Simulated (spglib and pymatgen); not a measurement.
## Cs$_{2}$LiFe(CN)$_{6}$ in Fm-3m

Space group Fm-3m (No. 225); a = b = c = 10.643 Å, α = β = γ = 90.00°

```csv
atom,site,symmetry,x,y,z
Cs,8c,-43m,0.2500,0.2500,0.2500
Li,4b,m-3m,0.5000,0.5000,0.5000
Fe,4a,m-3m,0.0000,0.0000,0.0000
C,24e,4m.m,0.0000,0.0000,0.1793
N,24e,4m.m,0.0000,0.0000,0.2899
```

Decompose the zone-centre vibrations into irreducible representations and say which are IR or Raman active.

Point group m-3m, 16 atoms in the primitive cell, 48 modes. Γ = 2A1g + 2Eg + 2T1g + 3T2g + 7T1u + 2T2u. Acoustic: T1u. IR active: 6T1u. Raman active: 2A1g + 2Eg + 3T2g. Silent: 2T1g + 2T2u. (Labels as in phonopy's character tables, standard setting.)

The structure is the DFT-relaxed one (GGA, GGA+U or r2SCAN) of Materials Project entry mp-21013. (spglib and pymatgen; tolerance 0.01 Å.)
